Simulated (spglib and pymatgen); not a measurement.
## Ce3NiGe2: one structure

```yaml
crystal:
  lattice:
    - [11.80202, 0.00000, 0.00000]
    - [0.00000, 4.19203, 0.00000]
    - [0.00000, 0.00000, 11.39492]
  atoms:
    - { symbol: Ce, position: [0.55471, 0.25000, 0.12227] }
    - { symbol: Ce, position: [0.44529, 0.75000, 0.87773] }
    - { symbol: Ce, position: [0.94529, 0.75000, 0.62227] }
    - { symbol: Ce, position: [0.05471, 0.25000, 0.37773] }
    - { symbol: Ce, position: [0.71698, 0.25000, 0.79689] }
    - { symbol: Ce, position: [0.28302, 0.75000, 0.20311] }
    - { symbol: Ce, position: [0.78302, 0.75000, 0.29689] }
    - { symbol: Ce, position: [0.21698, 0.25000, 0.70311] }
    - { symbol: Ce, position: [0.88121, 0.25000, 0.05878] }
    - { symbol: Ce, position: [0.11879, 0.75000, 0.94122] }
    - { symbol: Ce, position: [0.61879, 0.75000, 0.55878] }
    - { symbol: Ce, position: [0.38121, 0.25000, 0.44122] }
    - { symbol: Ni, position: [0.62855, 0.25000, 0.36877] }
    - { symbol: Ni, position: [0.37145, 0.75000, 0.63123] }
    - { symbol: Ni, position: [0.87145, 0.75000, 0.86877] }
    - { symbol: Ni, position: [0.12855, 0.25000, 0.13123] }
    - { symbol: Ge, position: [0.80299, 0.25000, 0.49527] }
    - { symbol: Ge, position: [0.19701, 0.75000, 0.50473] }
    - { symbol: Ge, position: [0.69701, 0.75000, 0.99527] }
    - { symbol: Ge, position: [0.30299, 0.25000, 0.00473] }
    - { symbol: Ge, position: [0.97635, 0.25000, 0.81156] }
    - { symbol: Ge, position: [0.02365, 0.75000, 0.18844] }
    - { symbol: Ge, position: [0.52365, 0.75000, 0.31156] }
    - { symbol: Ge, position: [0.47635, 0.25000, 0.68844] }
```

Give the reciprocal lattice vectors (with 2π) and the volume of the Brillouin zone.

rows in 1/Å:
```
0.5324  0.0000  0.0000
0.0000  1.4988  0.0000
0.0000  0.0000  0.5514
```

Zone volume 0.4400 Å⁻³.

Reduce the Γ-centred 4×10×4 Monkhorst–Pack mesh by symmetry and time reversal: how many points are left?

54 of 160.

Coordinates from mp-1191014 of the Materials Project (computed, not measured). By spglib and pymatgen, symprec 0.01 Å.
